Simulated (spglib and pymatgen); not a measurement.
Film: Nd(AlGe)2, P-3m1 (No. 164), a = b = 4.2544 Å, c = 6.9108 Å, α = β = 90.00°, γ = 120.00°.

Substrate: AlN, P6₃mc (No. 186), a = b = 3.1286 Å, c = 5.0170 Å, α = β = 90.00°, γ = 120.00°; face (110).

How well do low-index faces of Nd(AlGe)2 match AlN (110)? Give a small common cell within about 3 % in length and 1 % in angle.

One answer among several that fit: lattice matching after Zur and McGill, cells up to 250 Å², about 3 % in length and 1 % in angle, strain as put on the film; geometry alone, chemistry at the interface ignored.

```
film face  film meshes  substrate meshes  area (Å²)  side 1 (Å)  side 2 (Å)  angle (°)  strain 1 (%)  strain 2 (%)
---------  -----------  ----------------  ---------  ----------  ----------  ---------  ------------  ------------
(001)               12                 7      190.3       11.40       17.01       78.8          +1.3          -0.0
(100)             none                 –          –           –           –          –             –             –
(110)             none                 –          –           –           –          –             –             –
(012)                5                 8      217.5       10.03       21.68       90.0          -0.7          +1.9
```

AlN: Coordinates from mp-661 of the Materials Project (computed, not measured).

Structure: Materials Project mp-10581, relaxed with DFT. By spglib and pymatgen, symprec 0.01 Å.
